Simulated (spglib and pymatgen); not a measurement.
Space group P4/mbm (No. 127); a = b = 7.6786 Å, c = 3.6846 Å, α = β = γ = 90.00°

```
atom  site  symmetry       x       y       z
----  ----  --------  ------  ------  ------
Dy      4h      m.2m  0.3277  0.1723  0.5000
Cd      2a     4/m..  0.0000  0.0000  0.0000
Pd      4g      m.2m  0.1286  0.3714  0.0000
```

**Question.** Which reflections appear in the electron diffraction pattern down [111]?

**Answer.** one of each Friedel pair, out to 0.80 1/Å (kinematic intensities, thin crystal, no double diffraction; above 0.5 % of the strongest):

```tsv
hkl	g (1/Å)	d (Å)	I (%)
1 -1 0	0.184	5.430	4.0
2 -2 0	0.368	2.715	35
2 -1 -1	0.398	2.512	100
1 -2 1	0.398	2.512	100
3 -2 -1	0.542	1.844	7.3
2 -3 1	0.542	1.844	7.3
3 -3 0	0.553	1.810	37
1 1 -2	0.573	1.745	1.2
2 0 -2	0.602	1.661	1.0
0 2 -2	0.602	1.661	1.0
3 -1 -2	0.681	1.468	41
1 -3 2	0.681	1.468	41
4 -4 0	0.737	1.357	37
4 -2 -2	0.796	1.256	7.5
2 -4 2	0.796	1.256	7.5
```

The structure is the DFT-relaxed one (GGA, GGA+U or r2SCAN) of Materials Project entry mp-12977. By spglib and pymatgen, symprec 0.01 Å.
